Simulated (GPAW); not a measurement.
# How all numerical settings together moves the magnetism of 1 ML Fe on Pt(001), 2 substrate layers

Wanted: the cheapest choice of all numerical settings together that holds the magnetic results of 1 ML Fe on Pt(001), 2 substrate layers.

Program: GPAW 26.7.0. Level of theory: PBE; plane waves with GPAW's PAW setups, scalar-relativistic. Results are calculated unless marked as measured.

### Step 1. The starting structure

The cell holds 3 atoms: 2 Pt and 1 Fe. Its edges and angles: a = 2.773 Å, b = 2.773 Å, c = 17.738 Å, α = 90.0°, β = 90.0°, γ = 90.0°. pseudomorphic film on the substrate's lattice, hard-sphere layer spacings, unrelaxed, 14 A of vacuum. Vacuum lies along c.

Coordinates:

```cif
data_structure
_symmetry_space_group_name_H-M 'P 1'
_symmetry_Int_Tables_number 1
_cell_length_a 2.7731
_cell_length_b 2.7731
_cell_length_c 17.7383
_cell_angle_alpha 90.000
_cell_angle_beta 90.000
_cell_angle_gamma 90.000
_cell_volume 136.41
loop_
_atom_site_label
_atom_site_type_symbol
_atom_site_fract_x
_atom_site_fract_y
_atom_site_fract_z
_atom_site_occupancy
Pt1 Pt 0.00000 0.00000 0.39463 1
Pt2 Pt 0.50000 0.50000 0.50517 1
Fe3 Fe 0.00000 0.00000 0.60537 1
```

### Step 2. Rung 1 (280 eV, mesh 4×4×1), start ferro +

Several settings change at once from rung to rung, from a quick look to a careful run; the headings and inputs name them.

order1.py reads:

```python
import json
import numpy as np
from ase import Atoms
from ase.parallel import paropen, parprint
from gpaw import GPAW

atoms = Atoms(['Pt', 'Pt', 'Fe'],
    cell=[[2.773131, 0.0, 0.0],
         [0.0, 2.773131, 0.0],
         [0.0, 0.0, 17.738309]],
    scaled_positions=[[0.0, 0.0, 0.394626],
         [0.5, 0.5, 0.505172],
         [0.0, 0.0, 0.605374]],
    pbc=True,
    magmoms=[0.0, 0.0, 2.8])
atoms.calc = GPAW(mode={'name': 'pw', 'ecut': 280},
    xc='PBE',
    kpts={'size': (4, 4, 1), 'gamma': True},
    occupations={'name': 'fermi-dirac', 'width': 0.2},
    convergence={'density': 1e-05, 'energy': 1e-05},
    maxiter=200,
    symmetry={'tolerance': 1e-4},
    txt='order1.txt')
e = atoms.get_potential_energy(force_consistent=True)
res = {'free_energy': e, 'energy_sigma0': atoms.get_potential_energy(), 'fermi_energy': atoms.calc.get_fermi_level()}
res['moments'] = atoms.get_magnetic_moments().tolist()
res['total'] = atoms.get_magnetic_moment()
parprint('site moments (muB):', np.round(res['moments'], 3))
parprint(f"total moment: {res['total']:.3f} muB")
parprint(f'free energy: {e:.6f} eV')
atoms.calc.write('order1.gpw')
with paropen('results.json', 'w') as f:
    json.dump(res, f)
```

On the command line:

```console
OMP_NUM_THREADS=1 mpirun -n 2 gpaw python order1.py > order1.log
```

Numbers of over 12 decimals in the logs are rounded to 6 here.

The program printed:

```text
site moments (muB): [0.029 0.252 2.936]
total moment: 3.330 muB
free energy: -19.356580 eV

--- order1.txt ---
Input parameters:
  mode=PW(ecut=280),
  convergence={'density': 1e-05, 'energy': 1e-05},
  kpts=MonkhorstPack(size=(4, 4, 1), gamma=True),
  maxiter=200,
  occupations=Occupations(name='fermi-dirac', width=0.2),
  symmetry=Symmetry(tolerance=0.0001),
  xc=XC(name='PBE')

Diagonalizing LCAO Hamiltonian
Converting LCAO to pw mode
   .------.
  /|      |
 * |      |
 | |      |
 | |      |
 | |      |
 | |      |
 | |      |
 | |      |
 | |      |
 | |      |
 Fe|      |
 | | Pt   |
 | |      |
 | |      |
 Pt|      |
 | |      |
 | |      |
 | |      |
 | |      |
 | |      |
 | |      |
 | .------.
 |/      /
 *------*

Atoms  # Å, Bohr magnetons
|   | symbol |        x |        y |         z |    initial magnetic moments |
|---|--------|----------|----------|-----------|-----------------------------|
| 0 |     Pt | 0.000000 | 0.000000 |  6.999998 | ( 0.0000,  0.0000,  0.0000) |
| 1 |     Pt | 1.386565 | 1.386565 |  8.960897 | ( 0.0000,  0.0000,  0.0000) |
| 2 |     Fe | 0.000000 | 0.000000 | 10.738311 | ( 0.0000,  0.0000,  2.8000) |

Unit cell  # Å
| periodic |        x |        y |         z |   lengths |    angles |
|----------|----------|----------|-----------|-----------|-----------|
|      yes | 2.773131 | 0.000000 |  0.000000 |  2.773131 | 90.000000 |
|      yes | 0.000000 | 2.773131 |  0.000000 |  2.773131 | 90.000000 |
|      yes | 0.000000 | 0.000000 | 17.738309 | 17.738309 | 90.000000 |

Number of symmetries: 8

BZ-sampling:
  Number of BZ points: 16
  Number of IBZ points: 6

  Monkhorst-Pack size: [4, 4, 1]
  Monkhorst-Pack shift: [0.125, 0.125, 0.0]

Plane wave coefficients: 1477
Cutoff: 280.0 eV

Spin-components: 2 (collinear spins)
Bands:           30
Projectors:      18
Spin-degeneracy: 1
Datatype:        complex128

Parallelization:
  kpt:    2
  domain: 1
  band:   1

Density:
  Valence electrons: 40.0
  Components: 2
  Grid points: [12 12 70]
  Charge: 0.0  # |e|

Potential:
  Grid points: [12 12 70]

[... setups left out ...]
Reference energy: -1035370.180135  # eV

eigensolver:
  PPCG
  Converge bands: occupied
  niter=2

density mixing:
  MSR1-Mixer
  Pratt-step length: 0.05
  Maximum mixing coefficient: 0.75
  Old densities: 10
  SVD Regularization: 0.005
  Good broyden scale: 1.0
  Trust region scale: 1.0
  Backstep threshold: 4.0
  History deletion threshold: 6.0
  Fourier metric: weight=20.0, sigma=0.015

occupation numbers:
  Fermi-Dirac:
    width: 0.2000  # eV

poisson solver:
  ecut: 2240.0  # eV

xc functional:
  name: PBE with 2 nearest neighbor stencil

convergence criteria:
- Maximum integral of absolute [dens]ity change: 1e-05 electrons / valence electron
- Maximum [total energy] change in last 3 cyles: 1e-05 eV / valence electron
- Maximum integral of absolute [eigenst]ate change: 4e-08 eV^2 / valence electron
maximum number of iterations: 200

SCF iterations
|iter     |      energy | eigst |  dens |  magmom |
|---------|-------------|-------|-------|---------|
|iter:   1|       0s |  -24.757859 | -0.03 |       |  +2.8021|
|iter:   2|       0s |  -27.199637 | -0.70 | -0.62 |  +2.6879|
|iter:   3|       1s |  -20.288416 | -1.30 | -0.77 |  +2.7164|
|iter:   4|       1s |  -23.045356 | -1.19 | -1.03 |  +2.8153|
|iter:   5|       2s |  -19.734232 | -1.36 | -0.67 |  +2.7508|
|iter:   6|       2s |  -19.095537 | -1.86 | -1.11 |  +2.8377|
|iter:   7|       3s |  -19.041578 | -2.28 | -1.44 |  +2.8968|
|iter:   8|       3s |  -19.081550 | -2.64 | -1.57 |  +2.9417|
|iter:   9|       3s |  -19.083873 | -3.85 | -1.56 |  +2.9692|
|iter:  10|       4s |  -19.057733 | -3.07 | -1.60 |  +3.0408|
|iter:  11|       4s |  -19.092421 | -3.22 | -1.80 |  +3.1120|
|iter:  12|       5s |  -19.096169 | -3.92 | -1.86 |  +3.1226|
|iter:  13|       5s |  -19.093974 | -3.38 | -1.95 |  +3.1847|
|iter:  14|       6s |  -19.107269 | -3.57 | -2.05 |  +3.2426|
|iter:  15|       6s |  -19.106308 | -4.49 | -2.20 |  +3.2856|
|iter:  16|       7s |  -19.105737 | -4.21 | -2.40 |  +3.3263|
|iter:  17|       7s |  -19.104951 | -5.20 | -3.00 |  +3.3297|
|iter:  18|       8s |  -19.105006 | -5.98 | -3.46 |  +3.3308|
|iter:  19|       8s |  -19.104820c| -6.44 | -3.69 |  +3.3304|
|iter:  20|       8s |  -19.104926c| -7.00 | -3.96 |  +3.3306|
|iter:  21|       9s |  -19.104913c| -7.80c| -4.45 |  +3.3304|
|iter:  22|       9s |  -19.104924c| -7.85c| -4.63 |  +3.3303|
|iter:  23|       9s |  -19.104923c| -7.99c| -4.97 |  +3.3303|
|iter:  24|      10s |  -19.104925c| -8.70c| -5.48c|  +3.3302|

Converged in 24 steps
Energy contributions relative to reference atoms: (reference = -1035370.180135)

Energy contributions:
  Kinetic:          -8.084636
  Coulomb:           4.254950
  Zero:              0.435065
  External:          0.000000
  Xc:              -15.458650
  Entropy:          -0.503310
  Spinorbit:         0.000000
  ----------------------------
  Free energy:     -19.356580
  Extrapolated:    -19.104925

dipole moment: (-16.157299, -16.157299, 0.083752)  # |e|*Ang

Total magnetic moment: (0.000000, 0.000000, 3.330231)

Local magnetic moments
|        x |        y |        z |
|----------|----------|----------|
| 0.000000 | 0.000000 | 0.029348 |  # Pt   0
| 0.000000 | 0.000000 | 0.251979 |  # Pt   1
| 0.000000 | 0.000000 | 2.936159 |  # Fe   2

Fermi level: 0.274
Eigenvalues  # (at kpt = [0.000, 0.000, 0.000])
| band index |      eig [eV] | occ [0-1] |      eig [eV] | occ [0-1] |
|------------|---------------|-----------|---------------|-----------|
|          0 |       -52.938 |     1.000 |       -52.728 |     1.000 |
|        ... |               |           |               |           |
|         14 |        -2.356 |     1.000 |        -0.993 |     0.998 |
|         15 |        -1.761 |     1.000 |        -0.707 |     0.993 |
|         16 |        -1.752 |     1.000 |        -0.330 |     0.953 |
|         17 |        -1.618 |     1.000 |        -0.330 |     0.953 |
|         18 |        -1.618 |     1.000 |        -0.095 |     0.863 |
|         19 |        -0.894 |     0.997 |         0.201 |     0.590 |
|         20 |        -0.294 |     0.945 |         0.553 |     0.198 |
|         21 |        -0.010 |     0.805 |         1.353 |     0.005 |
|         22 |        -0.010 |     0.805 |         1.353 |     0.005 |
|         23 |         0.200 |     0.591 |         1.913 |     0.000 |
|         24 |         1.870 |     0.000 |         2.099 |     0.000 |
|         25 |         4.725 |     0.000 |         4.750 |     0.000 |
|         26 |         5.642 |     0.000 |         5.653 |     0.000 |
|         27 |         6.490 |     0.000 |         6.570 |     0.000 |
|         28 |         8.674 |     0.000 |         8.733 |     0.000 |
|         29 |         9.994 |     0.000 |        10.121 |     0.000 |

No gap
No difference between direct/indirect transitions
```

It took 12 s on 2 MPI ranks of Arm Neoverse V2, shared host; peak memory 0.36 GiB.

Spin moment in the augmentation sphere by atom:

```csv
atom,spin moment in the augmentation sphere (μB)
Pt1,0.03
Pt2,0.25
Fe3,2.94
```

This step gave:

* magnetization: 3.330 μB
* final state: ferromagnetic

After 24 cycles the largest moment stands at 2.94 μB.

### Step 3. Rung 1 (280 eV, mesh 2×4×1), start antiferro q=(1/2,1/2,0) +-

The second start gives the energy difference between the two end states, the quantity that is followed up the ladder. Its q is in fractions of the reciprocal vectors of the first run's cell.

order2.py reads:

```python
import json
import numpy as np
from ase import Atoms
from ase.parallel import paropen, parprint
from gpaw import GPAW

atoms = Atoms(['Pt', 'Pt', 'Pt', 'Pt', 'Fe', 'Fe'],
    cell=[[5.546262, 0.0, 0.0],
         [2.773131, 2.773131, 0.0],
         [0.0, 0.0, 17.738309]],
    scaled_positions=[[0.0, 0.0, 0.394626],
         [0.5, 0.0, 0.394626],
         [0.0, 0.5, 0.505172],
         [0.5, 0.5, 0.505172],
         [0.0, 0.0, 0.605374],
         [0.5, 0.0, 0.605374]],
    pbc=True,
    magmoms=[0.0, 0.0, 0.0, 0.0, 2.8, -2.8])
atoms.calc = GPAW(mode={'name': 'pw', 'ecut': 280},
    xc='PBE',
    kpts={'size': (2, 4, 1), 'gamma': True},
    occupations={'name': 'fermi-dirac', 'width': 0.2},
    convergence={'density': 1e-05, 'energy': 1e-05},
    maxiter=200,
    symmetry={'tolerance': 1e-4},
    txt='order2.txt')
e = atoms.get_potential_energy(force_consistent=True)
res = {'free_energy': e, 'energy_sigma0': atoms.get_potential_energy(), 'fermi_energy': atoms.calc.get_fermi_level()}
res['moments'] = atoms.get_magnetic_moments().tolist()
res['total'] = atoms.get_magnetic_moment()
parprint('site moments (muB):', np.round(res['moments'], 3))
parprint(f"total moment: {res['total']:.3f} muB")
parprint(f'free energy: {e:.6f} eV')
atoms.calc.write('order2.gpw')
with paropen('results.json', 'w') as f:
    json.dump(res, f)
```

On the command line:

```console
OMP_NUM_THREADS=1 mpirun -n 2 gpaw python order2.py > order2.log
```

The program printed:

```text
UserWarning: Initial realspace grid (24,16,70) inconsistent with symmetries.
UserWarning: Initial realspace grid (24,16,70) inconsistent with symmetries.
UserWarning: Using symmetrized grid: (24,24,70).

UserWarning: Using symmetrized grid: (24,24,70).

site moments (muB): [-0.008  0.008 -0.    -0.     2.877 -2.877]
total moment: -0.000 muB
free energy: -38.721069 eV

--- order2.txt ---
Input parameters:
  mode=PW(ecut=280),
  convergence={'density': 1e-05, 'energy': 1e-05},
  kpts=MonkhorstPack(size=(2, 4, 1), gamma=True),
  maxiter=200,
  occupations=Occupations(name='fermi-dirac', width=0.2),
  symmetry=Symmetry(tolerance=0.0001),
  xc=XC(name='PBE')

Diagonalizing LCAO Hamiltonian
Converting LCAO to pw mode

       Fe     Fe

           Pt     Pt

       Pt     Pt

Atoms  # Å, Bohr magnetons
|   | symbol |        x |        y |         z |    initial magnetic moments |
|---|--------|----------|----------|-----------|-----------------------------|
| 0 |     Pt | 0.000000 | 0.000000 |  6.999998 | ( 0.0000,  0.0000,  0.0000) |
| 1 |     Pt | 2.773131 | 0.000000 |  6.999998 | ( 0.0000,  0.0000,  0.0000) |
| 2 |     Pt | 1.386565 | 1.386565 |  8.960897 | ( 0.0000,  0.0000,  0.0000) |
| 3 |     Pt | 4.159696 | 1.386565 |  8.960897 | ( 0.0000,  0.0000,  0.0000) |
| 4 |     Fe | 0.000000 | 0.000000 | 10.738311 | ( 0.0000,  0.0000,  2.8000) |
| 5 |     Fe | 2.773131 | 0.000000 | 10.738311 | ( 0.0000,  0.0000, -2.8000) |

Number of symmetries: 4

BZ-sampling:
  Number of BZ points: 8
  Number of IBZ points: 5

  Monkhorst-Pack size: [2, 4, 1]
  Monkhorst-Pack shift: [0.25, 0.125, 0.0]

Plane wave coefficients: 2936
[...]
Converged in 24 steps
Energy contributions relative to reference atoms: (reference = -2070740.360270)

Energy contributions:
  Kinetic:         -22.620591
  Coulomb:          13.737025
  Zero:              0.883148
  External:          0.000000
  Xc:              -29.714065
  Entropy:          -1.006586
  Spinorbit:         0.000000
  ----------------------------
  Free energy:     -38.721069
  Extrapolated:    -38.217776

dipole moment: (-83.781059, -32.364348, 0.150185)  # |e|*Ang

Total magnetic moment: (0.000000, 0.000000, -0.000000)

Local magnetic moments
|        x |        y |         z |
|----------|----------|-----------|
| 0.000000 | 0.000000 | -0.008099 |  # Pt   0
| 0.000000 | 0.000000 |  0.008099 |  # Pt   1
| 0.000000 | 0.000000 | -0.000000 |  # Pt   2
| 0.000000 | 0.000000 | -0.000000 |  # Pt   3
| 0.000000 | 0.000000 |  2.877465 |  # Fe   4
| 0.000000 | 0.000000 | -2.877465 |  # Fe   5

Fermi level: 0.253
Eigenvalues  # (at kpt = [0.000, 0.000, 0.000])
| band index |      eig [eV] | occ [0-1] |      eig [eV] | occ [0-1] |
|------------|---------------|-----------|---------------|-----------|
|          0 |       -53.102 |     1.000 |       -53.102 |     1.000 |
|        ... |               |           |               |           |
|         30 |        -1.392 |     1.000 |        -1.392 |     1.000 |
|         31 |        -1.299 |     1.000 |        -1.299 |     1.000 |
|         32 |        -0.832 |     0.996 |        -0.832 |     0.996 |
|         33 |        -0.523 |     0.980 |        -0.523 |     0.980 |
[...]
|         43 |         0.858 |     0.046 |         0.858 |     0.046 |
|         44 |         1.281 |     0.006 |         1.281 |     0.006 |
|         45 |         1.942 |     0.000 |         1.942 |     0.000 |
|        ... |               |           |               |           |
|         51 |         7.244 |     0.000 |         7.244 |     0.000 |

No gap
No difference between direct/indirect transitions
```

Wall time 49 s (2 MPI ranks); peak memory 0.49 GiB; 97 s of CPU time.

Spin moment in the augmentation sphere by atom:

```csv
atom,spin moment in the augmentation sphere (μB)
Pt1,-0.01
Pt2,0.01
Pt3,0.00
Pt4,0.00
Fe5,2.88
Fe6,-2.88
```

Numbers from this step:

```yaml
magnetization: 0 μB
final_state: antiferromagnetic
```

This start lies -4.0 meV a seeded atom from the first; its largest moment is 2.88 μB.

### Step 4. Rung 2 (380 eV, mesh 6×6×1), start ferro +

order1.py is the script of step 2 with these lines changed:

```diff
@@ -15,6 +15,6 @@
     magmoms=[0.0, 0.0, 2.8])
-atoms.calc = GPAW(mode={'name': 'pw', 'ecut': 280},
+atoms.calc = GPAW(mode={'name': 'pw', 'ecut': 380},
     xc='PBE',
-    kpts={'size': (4, 4, 1), 'gamma': True},
-    occupations={'name': 'fermi-dirac', 'width': 0.2},
+    kpts={'size': (6, 6, 1), 'gamma': True},
+    occupations={'name': 'fermi-dirac', 'width': 0.15},
     convergence={'density': 1e-05, 'energy': 1e-05},
```

On the command line:

```console
OMP_NUM_THREADS=1 mpirun -n 2 gpaw python order1.py > order1.log
```

The program printed:

```text
site moments (muB): [-0.013  0.267  2.993]
total moment: 3.377 muB
free energy: -19.970636 eV

--- order1.txt ---
Input parameters:
  mode=PW(ecut=380),
  convergence={'density': 1e-05, 'energy': 1e-05},
  kpts=MonkhorstPack(size=(6, 6, 1), gamma=True),
  maxiter=200,
  occupations=Occupations(name='fermi-dirac', width=0.15),
  symmetry=Symmetry(tolerance=0.0001),
  xc=XC(name='PBE')

Diagonalizing LCAO Hamiltonian
[...]
|         15 |        -1.842 |     1.000 |        -0.769 |     0.998 |
|         16 |        -1.703 |     1.000 |        -0.293 |     0.953 |
[...]
|         26 |         5.629 |     0.000 |         5.649 |     0.000 |
|         27 |         6.450 |     0.000 |         6.537 |     0.000 |
|         28 |         8.645 |     0.000 |         8.711 |     0.000 |
|         29 |         9.973 |     0.000 |        10.107 |     0.000 |

No gap
No difference between direct/indirect transitions

[key lines of the parts left out:]
Free energy:     -19.970636
Converged in 24 steps
dipole moment: (-16.147224, -16.147224, 0.095618)  # |e|*Ang
Fermi level: 0.160
```

Run time: 23 s. Hardware: 2 MPI ranks; peak memory 0.41 GiB; 46 s of CPU time.

Numbers from this step:

```yaml
magnetization: 3.377 μB
final_state: ferromagnetic
largest_moment: 2.993 μB
```

The largest moment moves by +0.06 μB from rung 1, at 1.8 times its CPU time.

### Step 5. Rung 2 (380 eV, mesh 3×6×1), start antiferro q=(1/2,1/2,0) +-

order2.py is the script of step 3 with these lines changed:

```diff
@@ -18,6 +18,6 @@
     magmoms=[0.0, 0.0, 0.0, 0.0, 2.8, -2.8])
-atoms.calc = GPAW(mode={'name': 'pw', 'ecut': 280},
+atoms.calc = GPAW(mode={'name': 'pw', 'ecut': 380},
     xc='PBE',
-    kpts={'size': (2, 4, 1), 'gamma': True},
-    occupations={'name': 'fermi-dirac', 'width': 0.2},
+    kpts={'size': (3, 6, 1), 'gamma': True},
+    occupations={'name': 'fermi-dirac', 'width': 0.15},
     convergence={'density': 1e-05, 'energy': 1e-05},
```

On the command line:

```console
OMP_NUM_THREADS=1 mpirun -n 2 gpaw python order2.py > order2.log
```

The program printed:

```text
UserWarning: Initial realspace grid (25,18,80) inconsistent with symmetries.
UserWarning: Initial realspace grid (25,18,80) inconsistent with symmetries.
UserWarning: Using symmetrized grid: (25,25,80).

UserWarning: Using symmetrized grid: (25,25,80).

site moments (muB): [-0.041  0.041  0.     0.     2.959 -2.959]
total moment: 0.000 muB
free energy: -39.893064 eV

--- order2.txt ---
Input parameters:
[...]
|         32 |        -0.816 |     0.998 |        -0.816 |     0.998 |
[...]
|         42 |         0.722 |     0.020 |         0.722 |     0.020 |
|         43 |         0.806 |     0.011 |         0.806 |     0.011 |
|         44 |         1.409 |     0.000 |         1.409 |     0.000 |
|        ... |               |           |               |           |
|         51 |         7.275 |     0.000 |         7.275 |     0.000 |

No gap
No difference between direct/indirect transitions

[key lines of the parts left out:]
Free energy:     -39.893064
Converged in 30 steps
dipole moment: (-83.733019, -32.342362, 0.164810)  # |e|*Ang
Fermi level: 0.135
```

Wall time 1.8 min (2 MPI ranks); peak memory 0.67 GiB; 3.6 min of CPU time.

Numbers from this step:

```
magnetization  : 0 μB
final state    : antiferromagnetic
largest moment : 2.959 μB
```

This start lies +24.1 meV a seeded atom from the first, a change of +28.1 meV since rung 1; its largest moment is 2.96 μB.

### Step 6. Rung 3 (500 eV, mesh 8×8×1), start ferro +

order1.py is the script of step 4 with these lines changed:

```diff
@@ -15,6 +15,6 @@
     magmoms=[0.0, 0.0, 2.8])
-atoms.calc = GPAW(mode={'name': 'pw', 'ecut': 380},
+atoms.calc = GPAW(mode={'name': 'pw', 'ecut': 500},
     xc='PBE',
-    kpts={'size': (6, 6, 1), 'gamma': True},
-    occupations={'name': 'fermi-dirac', 'width': 0.15},
+    kpts={'size': (8, 8, 1), 'gamma': True},
+    occupations={'name': 'fermi-dirac', 'width': 0.1},
     convergence={'density': 1e-05, 'energy': 1e-05},
```

On the command line:

```console
OMP_NUM_THREADS=1 mpirun -n 2 gpaw python order1.py > order1.log
```

The program printed:

```text
site moments (muB): [-0.035  0.285  3.004]
total moment: 3.365 muB
free energy: -20.056397 eV

--- order1.txt ---
Input parameters:
  mode=PW(ecut=500),
  convergence={'density': 1e-05, 'energy': 1e-05},
  kpts=MonkhorstPack(size=(8, 8, 1), gamma=True),
  maxiter=200,
  occupations=Occupations(name='fermi-dirac', width=0.1),
  symmetry=Symmetry(tolerance=0.0001),
  xc=XC(name='PBE')

Diagonalizing LCAO Hamiltonian
[...]
|         15 |        -1.848 |     1.000 |        -0.753 |     1.000 |
|         16 |        -1.720 |     1.000 |        -0.315 |     0.992 |
[...]
|         26 |         5.641 |     0.000 |         5.660 |     0.000 |
|         27 |         6.471 |     0.000 |         6.557 |     0.000 |
|         28 |         8.667 |     0.000 |         8.728 |     0.000 |
|         29 |         9.986 |     0.000 |        10.120 |     0.000 |

No gap
No difference between direct/indirect transitions

[key lines of the parts left out:]
Free energy:     -20.056397
Converged in 24 steps
dipole moment: (-16.131192, -16.131192, 0.096082)  # |e|*Ang
Fermi level: 0.165
```

It took 46 s on 2 MPI ranks; peak memory 0.48 GiB; 91 s of CPU time.

This step gave:

| Quantity | Value |
| --- | --- |
| magnetization | 3.365 μB |
| final state | ferromagnetic |
| largest moment | 3.004 μB |

The largest moment moves by +0.01 μB from rung 2, at 2.0 times its CPU time.

(Continued in part 2 of 2.)

[Logs and program files are shortened in this print: banners, set-up blocks, solver, clock and traceback lines can be left out without a mark of their own.]

[Logs are printed without paths, hosts, clocks, repeated set-up lines and the standing remarks that a program may print on its own settings, such as how far it seeks lower states.]

[Hosts, paths, dates, database ids (printed as entryN), source tags and the programs' standing remarks are cut or masked in the printed files.]

[Where a cell is said to come from a database of computed structures, the database is the Materials Project.]
